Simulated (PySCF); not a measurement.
Gas-phase reaction: H3SiPH2 → PH + SiH4

Computed with PySCF and rigid-rotor harmonic-oscillator thermochemistry at 1 bar. † marks an energy on the PBE0/def2-TZVP geometry and frequencies; other levels use their own. CCSD(T) freezes the core. 6-31G* has spherical d functions here. Open shells (unrestricted): PH (multiplicity 3); the rest are closed-shell singlets. B3LYP is the form with VWN-RPA correlation. CCSD(T) isn't extrapolated to the basis-set limit; its ΔH°(298 K) is 192.5 kJ in def2-SVP and 219.9 kJ in def2-TZVPP. The harmonic model lacks anharmonicity and excited electronic states, which grow with temperature; levels with a mode under 35 cm⁻¹ are left out. Internal rotation in H3SiPH2 is treated as a harmonic vibration of one conformer, which makes the entropy rough.

ΔH° and ΔS° at 298 K: B3LYP/6-31G* 210 kJ, 121 J/K; B3LYP/def2-TZVP† 219 kJ, 121 J/K; CCSD(T)/def2-SVP† 192 kJ, 121 J/K; CCSD(T)/def2-TZVPP† 220 kJ, 121 J/K.

**Question.** With the heat capacities included, give log10 K (1 bar) at 500, 800, 1000, 1400, 2000 K from B3LYP/6-31G*, B3LYP/def2-TZVP†, CCSD(T)/def2-SVP†, CCSD(T)/def2-TZVPP†.

**Answer.** 
| T (K) | B3LYP/6-31G* | B3LYP/def2-TZVP† | CCSD(T)/def2-SVP† | CCSD(T)/def2-TZVPP† |
|---|---|---|---|---|
| 500 | -15.6 | -16.6 | -13.8 | -16.7 |
| 800 | -7.5 | -8.1 | -6.3 | -8.1 |
| 1000 | -4.8 | -5.3 | -3.9 | -5.3 |
| 1400 | -1.7 | -2.1 | -1.1 | -2.1 |
| 2000 | 0.5 | 0.2 | 0.9 | 0.2 |
